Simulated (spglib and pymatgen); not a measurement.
# TmP$_{5}$ in P2₁/m

Space group P2₁/m (No. 11); a = 4.9241 Å, b = 9.3214 Å, c = 5.3102 Å, α = 90.00°, β = 102.41°, γ = 90.00°

```tsv
atom	site	symmetry	x	y	z
Tm	2e	m	0.0008	0.7500	0.3473
P	2e	m	0.7242	0.2500	0.1086
P	4f	1	0.3848	0.0928	0.0443
P	4f	1	0.2857	0.0284	0.4037
```

**Question.** Decompose the zone-centre vibrations into irreducible representations and say which are IR or Raman active.

**Answer.** Point group 2/m, 12 atoms in the primitive cell, 36 modes. Γ = 10Ag + 8Bg + 8Au + 10Bu. Acoustic: Au + 2Bu. IR active: 7Au + 8Bu. Raman active: 10Ag + 8Bg. Silent: none. (Labels as in phonopy's character tables, standard setting.)

Coordinates from mp-9852 of the Materials Project (computed, not measured). By spglib and pymatgen, symprec 0.01 Å.
